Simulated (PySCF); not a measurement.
Gas-phase reaction: 6 H2SiNH ⇌ Si(NH2)4 + 3 Si + 2 H3SiNH2

Method: PySCF energies plus ideal-gas RRHO corrections (1 bar). † marks an energy on the PBE0/def2-TZVP geometry and frequencies. MP2 and CCSD(T) freeze the core. Open shells (unrestricted): Si (multiplicity 3, electronic degeneracy 9); the rest are closed-shell singlets. Spin-orbit splitting is ignored; it lowers the true energy and changes the entropy of Si. H2SiNH, Si(NH2)4, H3SiNH2: computed as isolated molecules; such fragments, hydroxides, amides, oligomers or adducts are transient or little studied in the gas. MP2 isn't extrapolated to the basis-set limit; its ΔH°(298 K) is -152.6 kJ in def2-SVP and -98.3 kJ in def2-TZVPP. CCSD(T) isn't extrapolated to the basis-set limit. The harmonic model lacks anharmonicity and excited electronic states, which grow with temperature; levels with a mode under 35 cm⁻¹ are left out. Internal rotation in Si(NH2)4, H3SiNH2 is treated as a harmonic vibration of one conformer, which makes the entropy rough. Warning, large T1 diagnostic: H2SiNH (CCSD(T)/def2-SVP†).

ΔH° and ΔS° at 298 K: BLYP/def2-TZVP† 46 kJ, -103 J/K; CCSD(T)/def2-SVP† -169 kJ, -103 J/K; MP2/def2-SVP† -153 kJ, -103 J/K.

Task: With the heat capacities included, give log10 K (1 bar) at 500, 800, 1000, 1400, 2500 K from BLYP/def2-TZVP†, CCSD(T)/def2-SVP†, MP2/def2-SVP†.

Result: 
```csv
T (K),BLYP/def2-TZVP†,CCSD(T)/def2-SVP†,MP2/def2-SVP†
500,-10.1,12.4,10.7
800,-8.0,6.1,5.0
1000,-7.3,4.0,3.1
1400,-6.4,1.7,1.0
2500,-5.2,-0.7,-1.0
```
